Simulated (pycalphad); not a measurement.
Computed with pycalphad from the COST 507 light-alloy database (1999), at 1 atm. The data set is of 1999 and partly superseded. Not assessed as a whole: an extrapolation from subsystems, which can miss ternary compounds. Amounts are mole fractions of atoms. Diffusion is slow at the low end, where real alloys seldom reach equilibrium.

Q: Give the equilibrium state of Al-6.64Fe-4.9Mg (at.%) at 400 K.

A: FCC_A1, fraction 0.623, with <0.01 Fe, 1.9 Mg at.%; AL13FE4, fraction 0.282, with 23.5 Fe, no Mg at.%; ALMG_BETA, fraction 0.095, with no Fe, 38.9 Mg at.%.

Q: Give the equilibrium state of Al-6.64Fe-4.9Mg (at.%) at 700 K.

A: FCC_A1, fraction 0.719, with <0.01 Fe, 6.8 Mg at.%; AL13FE4, fraction 0.281, with 23.6 Fe, no Mg at.%.

Database names, with the compositions (at.%) that they take in these runs: AL13FE4: Al 76 Fe 24; ALMG_BETA: Al 61 Mg 39. FCC_A1 is fcc. An entry "none" or "no" means that the model of the phase leaves that element out.
